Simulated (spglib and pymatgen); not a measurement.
A powder of Ba$_{2}$TlCuHgO$_{5}$ is tetragonal.

Simulated powder pattern, Co Kα, λ = 1.79026 Å (kinematic, ideal powder, no thermal factors, no anomalous dispersion; the 18 strongest lines at most, above 1 %, up to 2θ = 90°):

```json
[
 {"2θ (°)": "8.54", "I/Imax (%)": "13"},
 {"2θ (°)": "29.51", "I/Imax (%)": "23"},
 {"2θ (°)": "34.31", "I/Imax (%)": "100"},
 {"2θ (°)": "34.64", "I/Imax (%)": "5.3"},
 {"2θ (°)": "37.78", "I/Imax (%)": "53"},
 {"2θ (°)": "38.80", "I/Imax (%)": "5.5"},
 {"2θ (°)": "43.69", "I/Imax (%)": "13"},
 {"2θ (°)": "47.86", "I/Imax (%)": "7.0"},
 {"2θ (°)": "52.18", "I/Imax (%)": "10"},
 {"2θ (°)": "54.49", "I/Imax (%)": "22"},
 {"2θ (°)": "59.10", "I/Imax (%)": "18"},
 {"2θ (°)": "63.18", "I/Imax (%)": "5.9"},
 {"2θ (°)": "64.71", "I/Imax (%)": "8.6"},
 {"2θ (°)": "66.00", "I/Imax (%)": "33"},
 {"2θ (°)": "72.31", "I/Imax (%)": "12"},
 {"2θ (°)": "74.21", "I/Imax (%)": "5.0"},
 {"2θ (°)": "80.70", "I/Imax (%)": "7.1"},
 {"2θ (°)": "89.54", "I/Imax (%)": "7.8"}
]
```

**Question.** Index the lines and give the lattice centring and cell parameters.

**Answer.** Centring I, a = 3.9105 Å, b = 3.9105 Å, c = 24.0548 Å, α = 90.00°, β = 90.00°, γ = 90.00°. Lines: 8.54° (002), 29.51° (103), 34.31° (105), 34.64° (008), 37.78° (110), 38.80° (112), 43.69° (0 0 10), 47.86° (109), 52.18° (118), 54.49° (200), 59.10° (1 1 10), 63.18° (213), 64.71° (1 0 13), 66.00° (215), 72.31° (2 0 10), 74.21° (1 0 15), 80.70° (220), 89.54° (2 1 13). The structure behind the pattern has space group I4mm (No. 107); the lines alone need not fix it.

Coordinates from mp-619126 of the Materials Project (computed, not measured). (spglib and pymatgen; tolerance 0.01 Å.)
